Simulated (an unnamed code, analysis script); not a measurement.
**1 ML Mn on Pd(111), fcc site, 3 substrate layers: the sense of rotation of spirals**

Spirals of both senses are solved with spin–orbit coupling in a supercell of 1 ML Mn on Pd(111), fcc site, 3 substrate layers. Their difference is twice the DM energy of one of them.

Calculated with the unnamed code; PBEsol, PAW set soft_1 (files made for PBE).

Report form: the programs' logs are mostly left out.

### Step 1. Starting point

The cell holds 4 atoms: 3 Pd and 1 Mn. Its edges and angles: a = 2.753 Å, b = 2.753 Å, c = 20.611 Å, α = 90.0°, β = 90.0°, γ = 120.0°. Pseudomorphic film on a typed substrate lattice, hard-sphere layer spacings, 14 Å of vacuum. Regions: substrate, 3 atoms (3 Pd); film, 1 atom (1 Mn). Vacuum lies along c.

### Step 2. Two spin channels first

A collinear run comes first: it shows whether moments survive, and how large they are. The atoms are relaxed in it, since their places were only estimated or cut from the bulk.

input.yaml

```yaml
crystal:
  lattice:
    - [2.752767, 0.0, 0.0]
    - [-1.376383, 2.383966, 0.0]
    - [0.0, 0.0, 20.611245]
  atoms:
    - { symbol: Pd, position: [0.0, 0.0, 0.33962] }
    - { symbol: Pd, position: [0.666667, 0.333333, 0.448669] }
    - { symbol: Pd, position: [0.333333, 0.666667, 0.557717] }
    - { symbol: Mn, position: [0.0, 0.0, 0.66038], spin: 3.5 }
magnetization:
  spin_polarized: true
kpoints:
  mp_grid: { grid: [14, 14, 1] }
hamiltonian:
  xc: pbesol
  pseudopotentials: { kind: paw, paw: { folder: soft_1 }, xc_functional: pbe }
scf:
  occupations: { method: fermi_dirac, width: 0.1 }
  max_iter: 120
  convergence: { dr2_threshold: 1.0e-08 }
relax:
  max_steps: 25
  f_tol: 0.02
```

Launch:

```bash
$ dft run input.yaml --threads 16 --pin off --max-ram 102400MiB --backend cuda --events-out ev --progress --plain --runs-dir out
```

The job ended after 3.3 s (1 × NVIDIA GB200 with 16 threads of Arm Neoverse V2, shared host; peak memory 1.2 GiB).

Relaxation path:

| step | energy less that of the first step (eV) | largest force component (eV/Å) |
| --- | --- | --- |
| 1 | 0.0000 | 0.2695 |
| 2 | -0.0034 | 0.0832 |
| 3 | -0.0039 | 0.0078 |

Forces are held to the 6 operations that the run works with; a distortion that breaks them can't arise in this run.

The atoms that moved most (Å):

| atom | dx | dy | dz | length |
| --- | --- | --- | --- | --- |
| Pd3 | 0.000 | 0.000 | 0.020 | 0.020 |
| Pd2 | 0.000 | 0.000 | -0.011 | 0.011 |
| Mn4 | 0.000 | 0.000 | -0.006 | 0.006 |

Final coordinates:

```cif
data_structure
_symmetry_space_group_name_H-M 'P 1'
_symmetry_Int_Tables_number 1
_cell_length_a 2.7528
_cell_length_b 2.7528
_cell_length_c 20.6112
_cell_angle_alpha 90.000
_cell_angle_beta 90.000
_cell_angle_gamma 120.000
_cell_volume 135.26
loop_
_atom_site_label
_atom_site_type_symbol
_atom_site_fract_x
_atom_site_fract_y
_atom_site_fract_z
_atom_site_occupancy
Pd1 Pd 0.00000 0.00000 0.33947 1
Pd2 Pd 0.66667 0.33333 0.44815 1
Pd3 Pd 0.33333 0.66667 0.55867 1
Mn4 Mn 0.00000 0.00000 0.66010 1
```

Spin moment in the atom's sphere by atom:

| atom | spin moment in the atom's sphere (μB) |
| --- | --- |
| Pd1 | -0.04 |
| Pd2 | -0.04 |
| Pd3 | 0.22 |
| Mn4 | 3.71 |

Tables count atoms from 1; parts of the log count from 0.

The run ends ferromagnetic, with a net moment of 4.17 μB a cell. With one Mn atom carrying the moment, parallel order of its images is forced by the cell, not found.

### Step 3. The same state on a denser mesh

Levels at the Fermi energy are partly filled, so moments and energy differences can hang on the k-mesh, and the state is solved again on a denser one.

input.yaml

```yaml
crystal:
  lattice:
    - [2.752767, 0.0, 0.0]
    - [-1.376383, 2.383966, 0.0]
    - [0.0, 0.0, 20.611245]
  atoms:
    - { symbol: Pd, position: [0.0, 0.0, 0.3394670616] }
    - { symbol: Pd, position: [0.6666666667, 0.3333333333, 0.4481549309] }
    - { symbol: Pd, position: [0.3333333333, 0.6666666667, 0.5586686882] }
    - { symbol: Mn, position: [0.0, 0.0, 0.6600953194], spin: 3.71 }
magnetization:
  spin_polarized: true
kpoints:
  mp_grid: { grid: [22, 22, 1] }
hamiltonian:
  xc: pbesol
  pseudopotentials: { kind: paw, paw: { folder: soft_1 }, xc_functional: pbe }
scf:
  occupations: { method: fermi_dirac, width: 0.1 }
  max_iter: 120
  convergence: { dr2_threshold: 1.0e-08 }
  lower_state_search: "off"
basis:
  ecutwfc: 420.0
checkpoint:
  read: start
  write: ck
  compress: false
  write_wavefunctions: false
  write_every: 100000
```

The job ended after 1.8 s (1 × NVIDIA GB200 with 16 threads; peak memory 1.1 GiB; 3.5 s of CPU time).

Spin moment in the atom's sphere by atom:

| atom | spin moment in the atom's sphere (μB) |
| --- | --- |
| Pd1 | -0.04 |
| Pd2 | -0.04 |
| Pd3 | 0.23 |
| Mn4 | 3.72 |

The run ends ferromagnetic, with a net moment of 4.20 μB a cell, against 4.17 μB on the first mesh.

The cell is repeated 3 times along its first vector, and the moments turn once over the supercell, with q along the first reciprocal vector. The normal is z, pointing from the substrate to the film where there is one.

### Step 4. Cycloid, from the normal towards q

Spin–orbit coupling breaks the generalised Bloch theorem, so the spiral needs a supercell. Locks hold the directions.

input.yaml

```yaml
crystal:
  lattice:
    - [8.258301, 0.0, 0.0]
    - [-1.376383, 2.383966, 0.0]
    - [0.0, 0.0, 20.611245]
  atoms:
    - { symbol: Pd, position: [0.0, 0.0, 0.3394670616] }
    - { symbol: Pd, position: [0.3333333333, 0.0, 0.3394670616] }
    - { symbol: Pd, position: [0.6666666667, 0.0, 0.3394670616] }
    - { symbol: Pd, position: [0.2222222222, 0.3333333333, 0.4481549309] }
    - { symbol: Pd, position: [0.5555555556, 0.3333333333, 0.4481549309] }
    - { symbol: Pd, position: [0.8888888889, 0.3333333333, 0.4481549309] }
    - { symbol: Pd, position: [0.1111111111, 0.6666666667, 0.5586686882] }
    - { symbol: Pd, position: [0.4444444444, 0.6666666667, 0.5586686882] }
    - { symbol: Pd, position: [0.7777777778, 0.6666666667, 0.5586686882] }
    - { symbol: Mn, position: [0.0, 0.0, 0.6600953194], spin: 3.72, spin_axis: [0.0, 0.0, 1.0] }
    - { symbol: Mn, position: [0.3333333333, 0.0, 0.6600953194], spin: 3.72, spin_axis: [0.75, 0.433013, -0.5] }
    - { symbol: Mn, position: [0.6666666667, 0.0, 0.6600953194], spin: 3.72, spin_axis: [-0.75, -0.433013, -0.5] }
kpoints:
  mp_grid: { grid: [8, 22, 1] }
hamiltonian:
  xc: pbesol
  noncollinear_xc: locally_collinear
  pseudopotentials: { kind: paw_fr, paw: { folder: soft_1 }, xc_functional: pbe }
scf:
  occupations: { method: fermi_dirac, width: 0.1 }
  max_iter: 120
  convergence: { dr2_threshold: 1.0e-08 }
  lower_state_search: "off"
basis:
  ecutwfc: 420.0
magnetization:
  noncollinear: true
  spin_orbit: true
  spin_locking: { lock_directions: true }
output:
  hubbard: { sites: [{ species: Mn, l: d }, { species: Pd, l: d }] }
```

Elapsed: 92 s, on 1 × NVIDIA GB200 with 16 threads; peak memory 13 GiB.

The largest moment is 3.62 μB, and the net moment 0 μB.

Spin moment in the atom's sphere by atom:

| atom | x (μB) | y (μB) | z (μB) | size |
| --- | --- | --- | --- | --- |
| Pd1 | 0.01 | 0.00 | 0.01 | 0.01 |
| Pd2 | 0.01 | 0.00 | -0.01 | 0.01 |
| Pd3 | -0.01 | -0.01 | 0.00 | 0.01 |
| Pd4 | 0.04 | 0.02 | -0.03 | 0.06 |
| Pd5 | -0.04 | -0.02 | -0.03 | 0.05 |
| Pd6 | 0.00 | 0.00 | 0.06 | 0.06 |
| Pd7 | 0.04 | 0.02 | 0.08 | 0.09 |
| Pd8 | 0.04 | 0.02 | -0.08 | 0.09 |
| Pd9 | -0.08 | -0.05 | 0.00 | 0.09 |
| Mn10 | 0.00 | 0.00 | 3.62 | 3.62 |
| Mn11 | 2.71 | 1.57 | -1.81 | 3.62 |
| Mn12 | -2.71 | -1.57 | -1.81 | 3.62 |

### Step 5. Cycloid, from the normal against q

The same cycloid turning the other way: exchange and anisotropy cost the same, and only the Dzyaloshinskii–Moriya term changes sign.

input.yaml, as its differences from that of step 4:

```diff
@@ -16,4 +16,4 @@
     - { symbol: Mn, position: [0.0, 0.0, 0.6600953194], spin: 3.72, spin_axis: [0.0, 0.0, 1.0] }
-    - { symbol: Mn, position: [0.3333333333, 0.0, 0.6600953194], spin: 3.72, spin_axis: [0.75, 0.433013, -0.5] }
-    - { symbol: Mn, position: [0.6666666667, 0.0, 0.6600953194], spin: 3.72, spin_axis: [-0.75, -0.433013, -0.5] }
+    - { symbol: Mn, position: [0.3333333333, 0.0, 0.6600953194], spin: 3.72, spin_axis: [-0.75, -0.433013, -0.5] }
+    - { symbol: Mn, position: [0.6666666667, 0.0, 0.6600953194], spin: 3.72, spin_axis: [0.75, 0.433013, -0.5] }
 kpoints:
```

Elapsed: 87 s, on 1 × NVIDIA GB200 with 16 threads; peak memory 13 GiB; 19 min of CPU time.

The largest moment is 3.62 μB, and the net moment 0 μB.

Spin moment in the atom's sphere by atom:

| atom | x (μB) | y (μB) | z (μB) | size |
| --- | --- | --- | --- | --- |
| Pd1 | -0.01 | 0.00 | 0.01 | 0.01 |
| Pd2 | 0.00 | 0.00 | -0.01 | 0.01 |
| Pd3 | 0.01 | 0.01 | 0.00 | 0.01 |
| Pd4 | -0.04 | -0.02 | -0.03 | 0.05 |
| Pd5 | 0.04 | 0.02 | -0.02 | 0.05 |
| Pd6 | 0.00 | 0.00 | 0.05 | 0.05 |
| Pd7 | -0.04 | -0.02 | 0.08 | 0.09 |
| Pd8 | -0.04 | -0.02 | -0.08 | 0.09 |
| Pd9 | 0.08 | 0.05 | 0.00 | 0.09 |
| Mn10 | 0.00 | 0.00 | 3.62 | 3.62 |
| Mn11 | -2.71 | -1.57 | -1.81 | 3.62 |
| Mn12 | 2.71 | 1.57 | -1.81 | 3.62 |

### Step 6. Parallel, along the normal

input.yaml, as its differences from that of step 5:

```diff
@@ -16,4 +16,4 @@
     - { symbol: Mn, position: [0.0, 0.0, 0.6600953194], spin: 3.72, spin_axis: [0.0, 0.0, 1.0] }
-    - { symbol: Mn, position: [0.3333333333, 0.0, 0.6600953194], spin: 3.72, spin_axis: [-0.75, -0.433013, -0.5] }
-    - { symbol: Mn, position: [0.6666666667, 0.0, 0.6600953194], spin: 3.72, spin_axis: [0.75, 0.433013, -0.5] }
+    - { symbol: Mn, position: [0.3333333333, 0.0, 0.6600953194], spin: 3.72, spin_axis: [0.0, 0.0, 1.0] }
+    - { symbol: Mn, position: [0.6666666667, 0.0, 0.6600953194], spin: 3.72, spin_axis: [0.0, 0.0, 1.0] }
 kpoints:
```

Run time: 87 s. Hardware: 1 × NVIDIA GB200 with 16 threads; peak memory 13 GiB; 19 min of CPU time.

The largest moment is 3.71 μB, and the net moment 12.6 μB.

### Step 7. The senses compared

Energies of the textures:

| texture | energy (meV a small cell) |
| --- | --- |
| cycloid, from the normal towards q | -2.459 |
| cycloid, from the normal against q | 0 |
| parallel, along the normal | 206.4 |

### Step 8. What came out

* cycloids, towards q less against q: -2.46 meV a small cell
* wavelength: 7.15 Å
* turn a cell: 120°

**Reading.** The cycloid that turns from the normal towards q is lower by 2.46 meV a small cell. The parallel state lies 209 meV over the lower cycloid. A short period weighs near neighbours most and does not give the long-wavelength DM constant. The 3 supercell runs took 4.4 min of wall time, added up. Energies are free energies at a smearing of 0.1 eV, and with partly filled levels differences shift, at times strongly, as the smearing goes to zero.

[Logs and program files are shortened in this print: banners, set-up blocks, solver, clock and traceback lines can be left out without a mark of their own.]

[Logs are printed without paths, hosts, clocks, repeated set-up lines and the standing remarks that a program may print on its own settings, such as how far it seeks lower states.]

[Hosts, paths, dates, database ids (printed as entryN), source tags and the programs' standing remarks are cut or masked in the printed files.]
